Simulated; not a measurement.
**How GdZn5 absorbs and reflects light**

What colour and refractive index does GdZn5 have at this level of theory?

Calculated with an electronic-structure code; DFT, PBE, plane-wave PAW, default files, scalar-relativistic, independent-particle optical response without local fields.

### 1. The starting structure

The structure is hexagonal, space group P6/mmm (No. 191). The conventional cell has a = 5.383 Å, b = 5.383 Å, c = 4.215 Å, α = 90.00°, β = 90.00°, γ = 120.00°. Gd has 18 Zn at 3.11 to 3.42 Å nearest. Nearest to Zn lie 9 Zn at 2.62 to 3.11 Å and 3 Gd at 3.11 Å. Nearest to Zn lie 8 Zn at 2.62 to 2.69 Å and 4 Gd at 3.42 Å. Farther neighbours are not listed.

### 2. Ground state and bands

First the ground state: is it a metal or has it a gap?

This step: DFT, PBE, plane-wave PAW, default files, scalar-relativistic, ground state.

input.yaml

```yaml
crystal:
  lattice:
    - [5.383, 0.0, 0.0]
    - [-2.6915, 4.6618147486, 0.0]
    - [0.0, 0.0, 4.215]
  atoms:
    - { symbol: Gd, position: [0.0, 0.0, 0.0], spin: 7.0 }
    - { symbol: Zn, position: [0.6666666667, 0.3333333333, 0.0] }
    - { symbol: Zn, position: [0.3333333333, 0.6666666667, 0.0] }
    - { symbol: Zn, position: [0.0, 0.5, 0.5] }
    - { symbol: Zn, position: [0.5, 0.5, 0.5] }
    - { symbol: Zn, position: [0.5, 0.0, 0.5] }
magnetization:
  spin_polarized: true
kpoints:
  mp_grid: { grid: [5, 5, 5] }
  band_path:
    path:
      - [[0.0, 0.0, 0.0], [0.5, 0.0, 0.0], [0.33333333, 0.33333333, 0.0], [0.0, 0.0, 0.0], [0.0, 0.0, 0.5], [0.5, 0.0, 0.5], [0.33333333, 0.33333333, 0.5], [0.0, 0.0, 0.5]]
      - [[0.5, 0.0, 0.5], [0.5, 0.0, 0.0]]
      - [[0.33333333, 0.33333333, 0.0], [0.33333333, 0.33333333, 0.5]]
    npoints: 6
scf:
  occupations: { method: fermi_dirac, width: 0.05 }
  n_extra_bands: 14
hamiltonian:
  xc: pbe
  pseudopotentials: { kind: paw }
output:
  forces: true
  stress: true
  populations: true
  write_bands: true
  write_density: true
  write_potential: true
  elf: true
  volumetric_format: npy
```

Started as:

```
$ dft run input.yaml --threads 4 --pin off --max-ram 8192MiB --backend cpu --events-out ev --progress --plain --runs-dir out
```

Numbers of over 12 decimals in the logs are rounded to 6 here.

Output:

```text
Gd: projections on atomic orbitals take those of the free atom [Kr 4d10] 4f7 5s2 5p6 5d1 6s2, of charge +0.00 (hamiltonian.pseudopotentials.projection_atoms); the dataset's partial waves leave at most 2.5e-4 of an orbital's norm unspanned inside its sphere
scf.n_extra_bands = 14 over 39 filled bands (N_el = 78.0): the run solves 53 bands
Engine: dft, x86_64-unknown-linux-gnu
Pseudopotentials: kind: paw
Pseudopotential: Gd, paw, valence charge 18, recommended cutoff 420 eV (normal), Gd.paw
Pseudopotential: Zn, paw, valence charge 12, recommended cutoff 420 eV (normal), Zn.paw
Functional definition: PBE
  parameter kappa = 0.804
  parameter beta = 0.066725
  exchange = pbe_x(kappa = kappa, mu = beta*pi^2/3)
  correlation = pbe_c(beta = beta)
Crystal: 6 atoms, lattice volume = 105.774 Å³
Basis set: ecut = 420 eV, 2049 PW (Γ), exchange–correlation on 72×72×60 points (8 copies of the dense FFT grid, shifted against one another)
Bands: 53, of which v1, the nominal top of the filled ones, is band 39 counted from 1 (38 counted from 0)
Symmetry: 24 space group operations
Space group: P6/mmm (ITA 191), of the structure as read, at distance tolerance 4.7e-5 Å
Magnetic group: BNS 191.233 (UNI 1463), of the structure as read, at distance tolerance 4.7e-5 Å
k-points: 15 of 125
Non-local potential: Gd, projectors of the file, l = 0: 3, l = 1: 2, l = 2: 2, l = 3: 3
Non-local potential: Zn, projectors of the file, l = 0: 2, l = 1: 2, l = 2: 3, l = 3: 1
PAW form: soft (Blöchl's): semilocal exchange-correlation on the pseudo side does not see the compensation charge
PAW one-centre angular grid: Gd, 590 points (default); XC on 64 Gauss nodes
PAW one-centre angular grid: Zn, 590 points (default); XC on 64 Gauss nodes
Initial density: superposition of atomic densities (chi_scale 0.1, normalization cell, long waves kept (reshape's long-wave potential 0.00 eV rms))
Starting moments: Σ|m| = 7 μB on 1 of 6 sites
Initial wavefunctions: pseudopotential atomic-orbital guess
Functional: x = pbe(κ = 0.804, μ = 0.219515), c = pbe(β = 0.066725)
SCF iter   1: F=—  HF=-25931.654743 eV  |F-HF|=—  |Δ(HF+E_count)|=         —  Δρ=4.82e-2 (↑4.82e-2 ↓4.67e-2)  dr2=1.11e1  dr2_m=3.92e-2  M=7.034 μB ∫|m|=7.088 μB  β_m=0.30  ethr=3.10e-3  ⟨swp⟩=6.7  Hψ=6261  notcnv=0  defer=11
Mixer restart at iter 1: flushing history
preconditioner: auto → Kerker (q_TF=auto, 2.593 Å⁻¹)  [metal: Δε(μ)=0.026 eV  Ē_g=9.254 eV  σ=0.050 eV  W_gap=0.13  n_scr=26 (ndim 8)  ℏωp=31.5 eV  f_vac=0.000  D(μ)=5.04/eV (n_scr^D=44)]
spin=Collinear: Kerker preconditioning applied to the charge; magnetization (m = ρ↑ − ρ↓) channel mixes plain (no charge-response kernel on spin).
SCF iter   2: F=—  HF=-25929.748123 eV  |F-HF|=—  |Δ(HF+E_count)|=    1.91e0  Δρ=1.80e-2 (↑1.80e-2 ↓1.79e-2)  dr2=2.44e0  dr2_m=2.75e-2  M=6.945 μB ∫|m|=7.020 μB  β_m=0.36  ethr=3.10e-3  ⟨swp⟩=3.0  Hψ=3313  notcnv=0  defer=101
SCF iter   3: F=—  HF=-25929.263865 eV  |F-HF|=—  |Δ(HF+E_count)|=   4.84e-1  Δρ=1.20e-2 (↑1.08e-2 ↓1.20e-2)  dr2=8.91e-1  dr2_m=1.90e-2  M=6.920 μB ∫|m|=6.993 μB  β_m=0.51  ethr=3.10e-3  ⟨swp⟩=1.8  Hψ=1911  notcnv=0  defer=100
SCF iter   4: F=—  HF=-25929.051910 eV  |F-HF|=—  |Δ(HF+E_count)|=   2.12e-1  Δρ=6.37e-3 (↑4.19e-3 ↓6.37e-3)  dr2=4.11e-2  dr2_m=9.33e-3  M=6.919 μB ∫|m|=7.007 μB  β_m=0.75  ethr=1.14e-3  ⟨swp⟩=2.7  Hψ=2905  notcnv=0  defer=100
SCF iter   5: F=—  HF=-25929.117923 eV  |F-HF|=—  |Δ(HF+E_count)|=   6.60e-2  Δρ=5.69e-3 (↑1.79e-3 ↓5.69e-3)  dr2=5.20e-2  dr2_m=5.14e-3  M=6.960 μB ∫|m|=7.054 μB  β_m=0.88  ethr=5.27e-5  ⟨swp⟩=2.3  Hψ=3341  notcnv=0  defer=98
SCF iter   6: F=—  HF=-25929.155735 eV  |F-HF|=—  |Δ(HF+E_count)|=   3.78e-2  Δρ=1.58e-3 (↑1.42e-3 ↓1.58e-3)  dr2=8.48e-3  dr2_m=8.34e-4  M=7.022 μB ∫|m|=7.125 μB  β_m=0.94  ethr=5.27e-5  ⟨swp⟩=3.1  Hψ=3347  notcnv=0  defer=98
SCF iter   7: F=—  HF=-25929.155705 eV  |F-HF|=—  |Δ(HF+E_count)|=   2.95e-5  Δρ=8.60e-4 (↑6.09e-4 ↓8.60e-4)  dr2=2.39e-3  dr2_m=4.37e-5  M=7.026 μB ∫|m|=7.125 μB  β_m=0.96  ethr=1.09e-5  ⟨swp⟩=3.0  Hψ=3075  notcnv=0  defer=98
SCF iter   8: F=—  HF=-25929.155279 eV  |F-HF|=—  |Δ(HF+E_count)|=   4.26e-4  Δρ=2.91e-4 (↑2.91e-4 ↓2.67e-4)  dr2=3.02e-4  dr2_m=2.69e-6  M=7.029 μB ∫|m|=7.128 μB  β_m=0.87  ethr=3.07e-6  ⟨swp⟩=2.0  Hψ=2764  notcnv=0  defer=98
SCF iter   9: F=—  HF=-25929.155178 eV  |F-HF|=—  |Δ(HF+E_count)|=   1.01e-4  Δρ=2.10e-4 (↑2.10e-4 ↓2.06e-4)  dr2=1.18e-4  dr2_m=2.42e-6  M=7.027 μB ∫|m|=7.127 μB  β_m=0.74  ethr=3.87e-7  ⟨swp⟩=2.0  Hψ=2764  notcnv=0  defer=98
SCF iter  10: F=—  HF=-25929.155150 eV  |F-HF|=—  |Δ(HF+E_count)|=   2.79e-5  Δρ=7.69e-5 (↑7.69e-5 ↓7.03e-5)  dr2=1.68e-5  dr2_m=4.53e-7  M=7.026 μB ∫|m|=7.125 μB  β_m=0.75  ethr=1.51e-7  ⟨swp⟩=2.0  Hψ=2498  notcnv=0  defer=98
SCF iter  11: F=—  HF=-25929.155154 eV  |F-HF|=—  |Δ(HF+E_count)|=   3.19e-6  Δρ=2.70e-5 (↑2.70e-5 ↓2.23e-5)  dr2=1.60e-6  dr2_m=1.47e-7  M=7.025 μB ∫|m|=7.124 μB  β_m=0.82  ethr=2.15e-8  ⟨swp⟩=2.0  Hψ=2723  notcnv=0  defer=98
SCF iter  12: F=—  HF=-25929.155154 eV  |F-HF|=—  |Δ(HF+E_count)|=   8.43e-7  Δρ=1.16e-5 (↑1.14e-5 ↓1.16e-5)  dr2=7.19e-7  dr2_m=1.67e-8  M=7.024 μB ∫|m|=7.124 μB  β_m=0.91  ethr=2.06e-9  ⟨swp⟩=2.0  Hψ=2762  notcnv=0  defer=98
SCF iter  13: F=—  HF=-25929.155154 eV  |F-HF|=—  |Δ(HF+E_count)|=   3.40e-8  Δρ=2.22e-6 (↑1.95e-6 ↓2.22e-6)  dr2=4.11e-8  dr2_m=4.89e-10  M=7.024 μB ∫|m|=7.123 μB  β_m=0.89  ethr=9.22e-10  ⟨swp⟩=2.0  Hψ=2758  notcnv=0  defer=98
SCF iter  14: F=-25929.155154 eV  HF=-25929.155154 eV  |F-HF|=4.58e-9  |Δ(HF+E_count)|=   8.85e-9  Δρ=1.04e-6 (↑5.62e-7 ↓1.04e-6)  dr2=5.38e-9  dr2_m=1.26e-10  M=7.024 μB ∫|m|=7.123 μB  ethr=5.27e-11  ⟨swp⟩=13.4  Hψ=12109  notcnv=0
SCF 1 converged in 14 iterations: F = -25929.155154 eV  dr2 = 5.38e-9
  greatest PAW one-centre occupation: 0.999 electrons in one spin orbital (limit 2), on the Gd atom at site 0 (counted from 0), in its partial waves of l = 0
NSCF: frozen V_eff on 57 k-points
SCF converged after 14 iterations
Magnetization: 7.0243 μB (42.5122 up, 35.4878 down)
Absolute magnetization: 7.1233 μB (∫|ρ↑−ρ↓|, with the PAW one-centre terms)
Spin contamination: 0.0384 ħ² per cell (⟨S²⟩ above its minimum at these occupations)
Per-site moments (μB) at R_I (Å): [(6.949265, 1.281999), (-0.00512504, 1.080111), (-0.00512504, 1.080111), (-0.00656869, 1.080111), (-0.00656869, 1.080111), (-0.00656869, 1.080111)]
Free energy (F): -25929.155154 eV
Harris-Foulkes:  -25929.155154 eV  (|F-HF|=4.58e-9)
Internal energy: -25929.138098 eV  (E = F + TS)
E sigma→0 (E₀):  -25929.146626 eV
Entropy (-TS):   -0.017057 eV (-2.843 meV/atom)
Fermi energy:    11.657922 eV
--- Per-component energies (eV) ---
  E_band       = 246.996752
  E_kinetic    = 1056.543521
  E_local      = -9878.600485  (includes V_loc(G=0)·N_el)
  E_nonlocal   = 3337.960587
  E_hartree    = 4151.473389
  E_xc         = -923.119297
  E_vxc        = -517.749908  (∫ρ·V_xc dr)
  E_paw        = -15568.841396  (= ΣΔE_a)
  E_vpaw       = -2054.103484  (= ΣTr[D̂ρ^β])
  E_aug_tail   = -0.001817  (compensation charges beyond the density's cutoff)
  E_ewald      = -8104.552600
  E_smearing   = -0.017057  (= −TS)
  E_closure    = -0.000000  (closes the sum)
  Σ components = -25929.155154   (vs F -25929.155154, Δ=0.00e0)
--- Forces (eV/Å), atoms counted from 1 ---
  atom   1  Gd     0.00000000    -0.00000000     0.00000000
  atom   2  Zn    -0.00000000    -0.00000000     0.00000000
  atom   3  Zn     0.00000000     0.00000000     0.00000000
  atom   4  Zn     0.00000000     0.00000000     0.00000000
  atom   5  Zn     0.00000000     0.00000000     0.00000000
  atom   6  Zn     0.00000000    -0.00000000     0.00000000
  max |Σ_I F_I| component: 8.45e-30 eV/Å
--- Stress (GPa, compression-positive) ---
       -1.053061      -0.000000       0.000000
       -0.000000      -1.053061       0.000000
        0.000000       0.000000      -1.079139
  P = ⅓ Tr σ = -1.0618 GPa (-10.618 kbar)
--- Band table (eV; the first three rows and the last of 30) ---
  k-point 0 ↑: bands = [... 35 lower, 6.9424, 6.9491, 8.2435, 8.8955, 8.8955, 10.5655, 10.8395, 11.3555, ... 10 higher]
  k-point 1 ↑: bands = [... 35 lower, 6.9408, 6.9508, 8.1205, 8.4916, 9.0970, 9.0970, 11.0752, 11.0752, ... 10 higher]
  k-point 2 ↑: bands = [... 35 lower, 6.9436, 6.9436, 6.9537, 9.1756, 9.5966, 9.5966, 10.7005, 10.7005, ... 10 higher]
  k-point 14 ↓: bands = [... 35 lower, 11.7620, 12.0564, 12.0623, 12.0805, 12.1160, 12.1208, 12.1511, 12.3344, ... 10 higher]
--- Löwdin populations: 6 sites ---
  site symbol       q [e]    m [muB]
     0     Gd     19.0706     7.0958
     1     Zn     11.2431    -0.0146
     2     Zn     11.2431    -0.0146
     3     Zn     11.2675    -0.0133
     4     Zn     11.2675    -0.0133
     5     Zn     11.2675    -0.0133
  spilling = 0.033854 (of n_electrons = 78.000000)
```

Run time: 36 s. Hardware: 4 threads of Intel Xeon at 2.50GHz (Skylake/Cascade Lake), shared host; peak memory 0.64 GiB; 79 s of CPU time.

Reading the cycles: dr2 is the Hartree energy of the density residual (eV), the measure of convergence; HF is the Harris–Foulkes estimate of the energy, which meets the free energy F at convergence.

This step gave:

```
free energy            : -25929.1552 eV
Fermi energy           : 11.66 eV
magnetization          : 7.024 μB
absolute magnetization : 7.123 μB
site moments           : 6.949, -0.005125, -0.005125, -0.006569, -0.006569, -0.006569 μB
electrons              : 78
symmetry operations    : 24
pressure               : -1.062 GPa
volume                 : 105.8 Å³
gap on the path        : 0 eV
```

There are states at the Fermi level within the smearing, so the occupations stay smeared and the carriers get a Drude term. The cell is left with a pressure of -1.1 GPa, as it stands unrelaxed at this level.

Both spins together. Electronic bands along the path, in eV, zero at the Fermi level; # counts the bands kept:

```
    point    #66    #67    #68    #69    #70    #71    #72    #73
        Γ  -1.19  -1.09  -0.82  -0.52  -0.30  -0.30  -0.28  -0.28
  halfway  -0.94  -0.93  -0.44  -0.31   0.11   0.14   0.18   0.36
        M  -0.69  -0.53   0.26   0.27   0.34   0.34   0.38   0.47
  halfway  -0.51  -0.35   0.24   0.25   0.30   0.32   0.32   0.39
        K  -0.10   0.01   0.01   0.06   0.06   0.09   0.09   0.11
  halfway  -0.87  -0.84  -0.83  -0.83   0.11   0.18   0.29   0.41
        Γ  -1.19  -1.09  -0.82  -0.52  -0.30  -0.30  -0.28  -0.28
  halfway  -2.31  -2.31  -0.69  -0.69  -0.52  -0.52   0.38   0.38
        A  -1.72  -1.72  -1.01  -1.01  -0.75  -0.75  -0.39   0.06
  halfway  -1.52  -1.50  -1.37  -1.34  -0.97  -0.80   0.28   0.36
        L  -1.77  -1.63  -0.92  -0.88  -0.59  -0.53   0.29   0.40
  halfway  -2.09  -1.97  -1.74  -1.64   0.08   0.09   0.40   0.40
        H  -2.31  -2.27  -2.18  -2.16   0.37   0.37   0.41   0.42
  halfway  -1.78  -1.64  -1.60  -1.47  -0.59  -0.40   0.33   0.36
        A  -1.72  -1.72  -1.01  -1.01  -0.75  -0.75  -0.39   0.06
jump to L  -1.77  -1.63  -0.92  -0.88  -0.59  -0.53   0.29   0.40
  halfway  -2.10  -1.94  -1.85  -1.80   0.20   0.39   0.43   0.44
        M  -0.69  -0.53   0.26   0.27   0.34   0.34   0.38   0.47
jump to K  -0.10   0.01   0.01   0.06   0.06   0.09   0.09   0.11
  halfway  -2.41  -2.41  -0.36  -0.16   0.34   0.34   0.40   0.41
        H  -2.31  -2.27  -2.18  -2.16   0.37   0.37   0.41   0.42
```

Spin density in the ab plane at fractional z = 0.000, with atoms of Gd and Zn within 0.2 Å of it.

Ten even steps from '_' (0 e/Å³) to '@' (13 e/Å³), each cell a mean:
```
**..______________________::**
..________________________..::
______________________________
______________________________
______________________________
______________________________
______________________________
______________________________
______________________________
______________________________
______________________________
______________________________
______________________________
==--________________________..
@@==______________________..**
```
Atoms in or near the plane, at fractional coordinates: Gd at (0.00, 0.00), Zn at (0.67, 0.33), Zn at (0.33, 0.67).

Valence density in the ab plane at fractional z = 0.000, with atoms of Gd and Zn within 0.2 Å of it. It is the smooth field of the valence electrons, not physical close to the nuclei.

Ten steps, logarithmic in the rise over the least value, from '_' (0 e/Å³) to '@' (35 e/Å³), each cell a mean:
```
##++::__________________--**##
++--________..________..--++**
::______..::--::________::----
______..==##**--..________..__
____..--%%@@##::______________
____..++%%%%==..______________
____..--++--..________..______
____........______..::--::____
________________..==##**--..__
______________..--%%@@##::____
______________..++%%%%==..____
..::::..______..--++--..______
==++==::______........______::
##**++::__________________--++
####==..________________::++##
```
Atoms in or near the plane, at fractional coordinates: Gd at (0.00, 0.00), Zn at (0.67, 0.33), Zn at (0.33, 0.67).

[end of part 1 of 2]

[Logs are printed without paths, hosts, clocks, repeated set-up lines and the standing remarks that a program may print on its own settings, such as how far it seeks lower states.]

[Hosts, paths, dates, database ids (printed as entryN), source tags and the programs' standing remarks are cut or masked in the printed files.]
